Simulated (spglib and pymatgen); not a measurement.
A powder of BP is hexagonal.

Simulated powder pattern, Cu Kα, λ = 1.54184 Å (kinematic, ideal powder, no thermal factors, no anomalous dispersion; the 18 strongest lines at most, above 1 %, up to 2θ = 90°):

```
2θ (°)  I/Imax (%)
------  ----------
32.43           56
33.89           43
36.71          100
47.61           22
57.84           35
62.50           38
67.89          5.4
68.75           29
70.49           14
71.31          2.5
78.08          5.1
80.53          2.8
```

Index the lines and give the lattice centring and cell parameters.

Centring P, a = b = 3.188 Å, c = 5.290 Å, α = β = 90.00°, γ = 120.00°. Lines: 32.43° (1 0 -1 0), 33.89° (0002), 36.71° (1 0 -1 1), 47.61° (1 0 -1 2), 57.84° (1 1 -2 0), 62.50° (1 0 -1 3), 67.89° (2 0 -2 0), 68.75° (1 1 -2 2), 70.49° (2 0 -2 1), 71.31° (0004), 78.08° (2 0 -2 2), 80.53° (1 0 -1 4). The structure behind the pattern has space group P6₃mc (No. 186); the lines alone need not fix it.

Coordinates from mp-1008559 of the Materials Project (computed, not measured). (spglib and pymatgen; tolerance 0.01 Å.)
